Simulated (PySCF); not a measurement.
Gas-phase reaction: GaH3 + NH = GaNH2 + 2 H

Method: PySCF energies plus ideal-gas RRHO corrections (1 bar). † marks an energy on the PBE0/def2-TZVP geometry and frequencies; other levels use their own. Open shells (unrestricted): NH (multiplicity 3), H (multiplicity 2); the rest are closed-shell singlets. Ga: all electrons, no relativistic terms. GaH3, GaNH2: computed as isolated molecules; such fragments, hydroxides, amides, oligomers or adducts are transient or little studied in the gas.

BLYP/def2-TZVP† gives ΔH°(298 K) = 17 kJ.

Question: What do PBE0/def2-QZVP†, r2SCAN/def2-TZVP†, PBE/def2-SVP give?

Answer: PBE0/def2-QZVP†: 28 kJ; r2SCAN/def2-TZVP†: 49 kJ; PBE/def2-SVP: -6 kJ. For scale, ΔH°(298 K) is 17 kJ at this level, 34 kJ at ωB97M-V/def2-TZVP†, and runs from -135 to 138 kJ over the 20 levels computed.
